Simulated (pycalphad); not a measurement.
CALPHAD calculation (pycalphad, COST 507 light-alloy database (1999)), 1 atm. The database dates from 1999; later assessments differ in places, in temperatures and in the compounds included. Amounts are mole fractions of atoms.

**Question.** Give the equilibrium state of Al-2.13Sn-4.98Zn (at.%) at 700 K.

**Answer.** fcc, fraction 0.969, with 0.06 Sn, 4.6 Zn at.%; liquid, fraction 0.031, with 66.2 Sn, 17.6 Zn at.%.

**Question.** Give the equilibrium state of Al-2.13Sn-4.98Zn (at.%) at 425 K.

**Answer.** 
```
T = 425.00 K, P = 101325 Pa, N = 1 mol of atoms
G = -13215 J/mol, H = 3666 J/mol, S = 39.72 J/(mol K)  (SER reference)
chemical potentials (J/mol): Al -12730, Sn -22438, Zn -18317
phase             fraction      x(Al)      x(Sn)      x(Zn)
FCC_A1              0.9621     0.9654   5.18e-06     0.0346
BCT_A5              0.0215     0.0034     0.9920     0.0046
HCP_ZN              0.0164     0.0031   0.000173     0.9967
```

FCC_A1 is fcc; HCP_ZN is hcp (Zn); BCT_A5 is bct (Sn).
